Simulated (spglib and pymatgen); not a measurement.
**KMo2Cl7O2: a form to analyse**

```cif
data_Cl28K4Mo8O8
_chemical_formula_sum 'K4 Mo8 Cl28 O8'
_space_group_name_H-M_alt 'C2/c'
_space_group_IT_number 15
_space_group_name_Hall '-C 2yc'
_cell_length_a 11.39524
_cell_length_b 11.96425
_cell_length_c 10.68755
_cell_angle_alpha 90.000
_cell_angle_beta 108.876
_cell_angle_gamma 90.000
loop_
_space_group_symop_operation_xyz
  'x, y, z'
  '-x, -y, -z'
  '-x, y, -z+1/2'
  'x, -y, z+1/2'
  'x+1/2, y+1/2, z'
  '-x+1/2, -y+1/2, -z'
  '-x+1/2, y+1/2, -z+1/2'
  'x+1/2, -y+1/2, z+1/2'
loop_
_atom_site_label
_atom_site_type_symbol
_atom_site_symmetry_multiplicity
_atom_site_Wyckoff_symbol
_atom_site_fract_x
_atom_site_fract_y
_atom_site_fract_z
_atom_site_occupancy
K1 K 4 e 0.00000 0.40918 0.25000 1
Mo1 Mo 8 f 0.38802 0.25763 0.33768 1
Cl1 Cl 8 f 0.37168 0.16615 0.12832 1
Cl2 Cl 8 f 0.01388 0.17998 0.44539 1
Cl3 Cl 4 e 0.00000 0.09683 0.75000 1
Cl4 Cl 8 f 0.15459 0.58435 0.08160 1
O1 O 8 f 0.24902 0.32463 0.29468 1
```

Question: Which lines does a powder of this crystal give with Cu Kα radiation (λ = 1.54184 Å)?

Answer: Simulated powder pattern, Cu Kα, λ = 1.54184 Å (kinematic, ideal powder, no thermal factors, no anomalous dispersion; the 30 strongest lines at most, above 1 %, up to 2θ = 90°):

```csv
2θ (°),I/Imax (%),hkl
12.34,17,(-1 1 1)
14.81,64,(020)
15.68,100,(111)
16.44,13,(200)
17.54,8.4,(002)
19.81,9.6,(-2 0 2)
24.60,38,(-3 1 1)
24.82,21,(-2 2 2)
25.88,7.6,(310)
26.10,8.2,(-1 1 3)
26.32,8.3,(131)
27.82,7.2,(202)
28.04,7.9,(-1 3 2)
30.44,23,(023)
34.03,16,(-2 4 1)
35.60,12,(-4 2 2)
36.10,10,(-2 4 2)
36.56,6.2,(420)
37.22,13,(-2 2 4)
37.62,8.9,(-3 3 3)
37.88,6.9,(133)
40.23,8.6,(151)
40.24,9.0,(421)+(-4 0 4)
40.56,7.0,(-5 1 1)
42.98,7.9,(313)
43.43,13,(-1 1 5)
44.48,6.6,(-4 4 2)
45.84,8.3,(-2 4 4)
48.72,7.3,(-1 3 5)
54.16,15,(262)
```

The structure is the DFT-relaxed one (GGA, GGA+U or r2SCAN) of Materials Project entry mp-558030. By spglib and pymatgen, symprec 0.01 Å.
